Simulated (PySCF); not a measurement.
Gas-phase reaction: 2 SiO2 + 2 SiF3 = 2 Si2O2 + 3 F2

Method: PySCF energies plus ideal-gas RRHO corrections (1 bar). † marks an energy on the PBE0/def2-TZVP geometry and frequencies. Open shells (unrestricted): SiF3 (multiplicity 2); the rest are closed-shell singlets. B3LYP is the form with VWN-RPA correlation. Si2O2: computed as isolated molecules; such fragments, hydroxides, amides, oligomers or adducts are transient or little studied in the gas.

B3LYP/def2-TZVP† gives ΔH°(298 K) = 1692 kJ.

Problem. What do PBE/def2-TZVP†, LDA/def2-TZVP†, PBE0/def2-QZVP† give?

Solution. PBE/def2-TZVP†: 1637 kJ; LDA/def2-TZVP†: 1656 kJ; PBE0/def2-QZVP†: 1696 kJ. For scale, ΔH°(298 K) is 1692 kJ at this level, 1618 kJ at ωB97M-V/def2-TZVP†, and runs from 1532 to 1888 kJ over the 20 levels computed.
